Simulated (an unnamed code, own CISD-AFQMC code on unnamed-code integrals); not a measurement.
H2AlO, SMILES `[OH][AlH-]` (excited triplet; H–O–Al–H torsion 97°) (charge -1, multiplicity 3). This triplet is an excited state, 1.09 eV above the relaxed singlet at the level composite: frozen-core CCSD(T) with HF/aug-cc-pVQZ and the correlation energy extrapolated as X^-3 from aug-cc-pVTZ and aug-cc-pVQZ, plus CCSDT(Q) minus CCSD(T) in aug-cc-pVDZ // B3LYP-D3(BJ)/def2-TZVPD (unnamed code).

Z-matrix (Å, degrees):
```
Al
O 1 1.7858
H 2 0.9594 1 111.95
H 1 1.6270 2 117.54 3 -96.69
```
Charge -1, spin multiplicity 3.

Frozen-core energies in aug-cc-pVDZ from the unnamed code at a geometry from B3LYP-D3(BJ)/def2-TZVPD; the HF reference has <S^2> = 2.00 and the T1 diagnostic is 0.020.

```
level                                                                             energy (Ha)  difference from CCSDT(Q) (mHa)
--------------------------------------------------------------------------------  -----------  ------------------------------
HF                                                                                 -317.95896                          295.16
MP2                                                                                -318.22768                           26.45
CCSD                                                                               -318.24417                            9.96
CCSD(T)                                                                            -318.25265                            1.48
CCSDT                                                                              -318.25343                            0.70
phaseless AFQMC, CISD trial (own CISD-AFQMC code on the unnamed code integrals; ±0.34 mHa)   -318.25413                            0.00
CCSDT(Q)                                                                           -318.25413                            0.00
```
